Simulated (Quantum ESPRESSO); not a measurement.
# CrFe3: which magnetic order is lowest

Aim: find out which collinear order of CrFe3 costs least.

Program: Quantum ESPRESSO 7.5. Level of theory: PBE; plane waves with GBRV 1.5 PBE potentials, no spin-orbit coupling. Results are calculated unless marked as measured.

This is a report of a sequence of runs, with most program output left out.

**1. Starting point**

It takes space group Cmcm (No. 63, orthorhombic). The conventional cell has a = 8.120 Å, b = 8.120 Å, c = 2.871 Å, α = 90.00°, β = 90.00°, γ = 90.00°. Nearest to Fe lie 6 Fe at 2.49 Å and 2 Cr at 2.49 Å. Nearest to Cr lie 2 Cr at 2.49 Å and 6 Fe at 2.49 Å. Farther neighbours are not listed.

The cell was typed by rule, not taken from a database of measured structures.

**2. Start 1: ferro ++++++++**

The signs are those of the starting moments on the seeded atoms, the atoms that are given a moment.

pw.in reads:

```
&CONTROL
  calculation = 'scf'
  prefix = 'pwscf'
  outdir = './tmp'
  pseudo_dir = './pseudo'
  disk_io = 'nowf'
/
&SYSTEM
  ibrav = 0
  celldm(1) = 8
  nat = 8
  ntyp = 2
  ecutwfc = 40
  ecutrho = 280
  nbnd = 87
  occupations = 'smearing'
  smearing = 'fd'
  degauss = 0.00367493
  nspin = 2
  starting_magnetization(1) = 0.1562
  starting_magnetization(2) = 0.2143
/
&ELECTRONS
  conv_thr = 1.6d-08
  electron_maxstep = 150
  mixing_beta = 0.3
/
ATOMIC_SPECIES
Fe     55.8450 fe_pbe_v1.5.uspp.F.UPF
Cr     51.9961 cr_pbe_v1.5.uspp.F.UPF
CELL_PARAMETERS alat
   1.3562328180674    0.0000000000000    0.0000000000000
   0.0000000000000    1.3562328180674    0.0000000000000
   0.0000000000000    0.0000000000000    0.6781164090337
ATOMIC_POSITIONS crystal
Fe      0.0000000000    0.0000000000    0.0000000000
Fe      0.2500000000    0.2500000000    0.5000000000
Fe      0.0000000000    0.5000000000    0.0000000000
Fe      0.2500000000    0.7500000000    0.5000000000
Fe      0.5000000000    0.0000000000    0.0000000000
Cr      0.7500000000    0.2500000000    0.5000000000
Cr      0.5000000000    0.5000000000    0.0000000000
Fe      0.7500000000    0.7500000000    0.5000000000
K_POINTS automatic
6 6 11 0 0 0
```

Command:

```console
$ OMP_NUM_THREADS=1 mpirun -n 4 pw.x -nk 4 -in pw.in > pw.out
```

Elapsed: 5.3 min, on 4 MPI ranks of Arm Neoverse V2, shared host; peak memory 1.1 GiB; 21 min of CPU time.

Spin moment in the atom's sphere by atom:

```csv
atom,spin moment in the atom's sphere (μB)
Fe1,2.45
Fe2,2.33
Fe3,2.33
Fe4,2.45
Fe5,2.33
Cr6,-0.54
Cr7,-0.54
Fe8,2.33
```

This step gave:

```
smearing term TS       : 0.05088 eV
magnetization          : 12.71 μB
absolute magnetization : 15.90 μB
final state            : ferrimagnetic
```

The typed signs were not kept.

Spin density in the ab plane of the conventional cell at fractional z = 0.250, with atoms of Fe and Cr within 0.2 Å of it.

Ten even steps from '_' (-0.6 e/Å³) to '@' (4.9 e/Å³), each cell a mean:
```
..............................................
........::====::................--==--........
........--%%%%--................++@@++........
........::++++::................==**==........
..............................................
..............................................
....................________..................
**--..............__________................++
@@==..............__________..............::##
==::..............__________................==
......................__......................
..............................................
..........::::..................::::::........
........::##**::................==##==........
........::####::................++@@++........
..........----..................::--::........
..............................................
____........................................__
______..............::----................____
______..............==@@##::..............____
______..............--%%**::..............____
____..................::::..................__
..............................................
```
Columns run along a (8.1 Å), rows up along b (8.1 Å), edges of the conventional cell, whose origin can differ from the input's. Atoms in or near the plane, at fractional coordinates: Fe at (0.00, 0.62), Fe at (0.50, 0.13), Fe at (0.25, 0.88), Fe at (0.75, 0.37), Fe at (0.25, 0.38), Fe at (0.75, 0.88), Cr at (0.00, 0.12), Cr at (0.50, 0.62).

Valence density in the ab plane of the conventional cell at fractional z = 0.250, with atoms of Fe and Cr within 0.2 Å of it. It is the smooth field of the valence electrons, not physical close to the nuclei.

Values in e/Å³, 12 rows by 16 columns, each cell a mean:
```
 0  0  0  4  6  1  0  0  0  0  0  4  6  1  0  0
 0  0  1 14 19  3  0  0  0  0  1 14 19  3  0  0
 0  0  0  1  2  0  0  0  0  0  0  1  2  0  0  0
 6  1  0  0  0  0  0  3  5  1  0  0  0  0  0  4
19  3  0  0  0  0  1 10 12  3  0  0  0  0  1 14
 2  0  0  0  0  0  0  1  2  0  0  0  0  0  0  1
 0  0  0  4  6  1  0  0  0  0  0  4  6  1  0  0
 0  0  1 14 19  3  0  0  0  0  1 14 19  3  0  0
 0  0  0  1  2  0  0  0  0  0  0  1  2  0  0  0
 5  1  0  0  0  0  0  4  6  1  0  0  0  0  0  3
12  3  0  0  0  0  1 14 19  3  0  0  0  0  1 10
 2  0  0  0  0  0  0  1  2  0  0  0  0  0  0  1
```
Columns run along a (8.1 Å), rows up along b (8.1 Å), edges of the conventional cell, whose origin can differ from the input's. Atoms in or near the plane, at fractional coordinates: Fe at (0.00, 0.62), Fe at (0.50, 0.13), Fe at (0.25, 0.88), Fe at (0.75, 0.37), Fe at (0.25, 0.38), Fe at (0.75, 0.88), Cr at (0.00, 0.12), Cr at (0.50, 0.62).

**3. Start 2: ferri +++++−−+**

Edit pw.in of step 2 so:

```diff
@@ -14,3 +14,3 @@
   ecutrho = 280
-  nbnd = 87
+  nbnd = 81
   occupations = 'smearing'
@@ -20,3 +20,3 @@
   starting_magnetization(1) = 0.1562
-  starting_magnetization(2) = 0.2143
+  starting_magnetization(2) = -0.2143
 /
```

Elapsed: 5.1 min, on 4 MPI ranks; peak memory 1.1 GiB; 21 min of CPU time.

Spin moment in the atom's sphere by atom:

```csv
atom,spin moment in the atom's sphere (μB)
Fe1,2.45
Fe2,2.33
Fe3,2.33
Fe4,2.45
Fe5,2.33
Cr6,-0.54
Cr7,-0.54
Fe8,2.33
```

Numbers from this step:

```
smearing term TS       : 0.05088 eV
magnetization          : 12.71 μB
absolute magnetization : 15.90 μB
final state            : ferrimagnetic
```

Spin density in the ab plane of the conventional cell at fractional z = 0.250, with atoms of Fe and Cr within 0.2 Å of it.

Ten even steps from '_' (-0.6 e/Å³) to '@' (4.9 e/Å³), each cell a mean:
```
..............................................
........::====::................--==--........
........--%%%%--................++@@++........
........::++++::................==**==........
..............................................
..............................................
....................________..................
**--..............__________................++
@@==..............__________..............::##
==::..............__________................==
......................__......................
..............................................
..........::::..................::::::........
........::##**::................==##==........
........::####::................++@@++........
..........----..................::--::........
..............................................
____........................................__
______..............::----................____
______..............==@@##::..............____
______..............--%%**::..............____
____..................::::..................__
..............................................
```
Columns run along a (8.1 Å), rows up along b (8.1 Å), edges of the conventional cell, whose origin can differ from the input's. Atoms in or near the plane, at fractional coordinates: Fe at (0.00, 0.62), Fe at (0.50, 0.13), Fe at (0.25, 0.88), Fe at (0.75, 0.37), Fe at (0.25, 0.38), Fe at (0.75, 0.88), Cr at (0.00, 0.12), Cr at (0.50, 0.62).

Valence density in the ab plane of the conventional cell at fractional z = 0.250, with atoms of Fe and Cr within 0.2 Å of it. It is the smooth field of the valence electrons, not physical close to the nuclei.

Ten steps, logarithmic in the rise over the least value, from '_' (0 e/Å³) to '@' (23 e/Å³), each cell a mean:
```
________::----::______________..--==::..______
______..++%%%%++..____________--##%%##--______
______::##@@@@##::__________..++@@@@@@==..____
______::**@@@@**::____________==%%@@%%--______
________::++++::______________..==++==..______
..________....________....______....________..
++--..______________--++==::______________::==
@@##::____________::**%%%%==..__________..==%%
@@%%--____________--%%%%%%++..__________..**@@
%%**::____________::**%%##==..__________..==%%
==::________________::==--..______________..--
__________....________..________......________
______..--****--..____________::++**++::______
______::**@@@@**::__________..==%%@@%%==______
______::##@@@@##::__________..==@@@@%%==..____
______..==####==..____________::**%%**::______
________..::::..________________::--::________
--..________________..--::..________________::
##++..____________..++####--______________--**
%%##--____________--%%@@@@++..__________..++%%
%%##--____________--##@@@@++..__________..++%%
**==..____________..==**++::______________::++
::..________________..::..__________________..
```
Columns run along a (8.1 Å), rows up along b (8.1 Å), edges of the conventional cell, whose origin can differ from the input's. Atoms in or near the plane, at fractional coordinates: Fe at (0.00, 0.62), Fe at (0.50, 0.13), Fe at (0.25, 0.88), Fe at (0.75, 0.37), Fe at (0.25, 0.38), Fe at (0.75, 0.88), Cr at (0.00, 0.12), Cr at (0.50, 0.62).

**4. Start 3: no spin polarisation**

Edit pw.in of step 3 so:

```diff
@@ -14,3 +14,3 @@
   ecutrho = 280
-  nbnd = 81
+  nbnd = 77
   occupations = 'smearing'
@@ -18,5 +18,2 @@
   degauss = 0.00367493
-  nspin = 2
-  starting_magnetization(1) = 0.1562
-  starting_magnetization(2) = -0.2143
 /
```

Elapsed: 2.4 min, on 4 MPI ranks; peak memory 0.76 GiB; 9.7 min of CPU time.

This step gave:

```yaml
smearing_term_ts: 0.2313 eV
final_state: non-magnetic (no spin polarisation)
```

**5. Ranking**

An order is kept where moments of 0.15 μB or more survive with the typed signs; meshes match where a doubled cell samples the same k points as the first cell.

Ferrimagnetic means that a moment over 0.15 μB on a transition or rare-earth metal, induced ones included, opposes the net moment. Orders:

```csv
start,final state,typed order kept,energy over the lowest (meV a seeded atom),largest site moment (μB),net moment (μB a cell of the first run),mesh matched,CPU time (s)
ferro ++++++++,ferrimagnetic,no,0,2.452,12.71,yes,1263
ferri +++++--+,ferrimagnetic,yes,0,2.452,12.71,yes,1234
no spin polarisation,non-magnetic,-,395.8,0,0,yes,581.5
```

**6. Results**

```json
{"lowest state found": "ferrimagnetic (from ferro ++++++++ and ferri +++++--+)", "largest site moment": "2.45 μB", "state without moments": "396 meV a seeded atom higher"}
```

What this shows: 1 start left the typed signs, so such an energy belongs to the state reached, not the one typed. This is the lowest of 3 collinear or spinless starts, no proof of the ground state. The cell was built by rule and the atoms were not relaxed, which can move these energies.

[Logs and program files are shortened in this print: banners, set-up blocks, solver, clock and traceback lines can be left out without a mark of their own.]

[Logs are printed without paths, hosts, clocks, repeated set-up lines and the standing remarks that a program may print on its own settings, such as how far it seeks lower states.]

[Hosts, paths, dates, database ids (printed as entryN), source tags and the programs' standing remarks are cut or masked in the printed files.]

[Where a cell is said to come from a database of computed structures, the database is the Materials Project.]
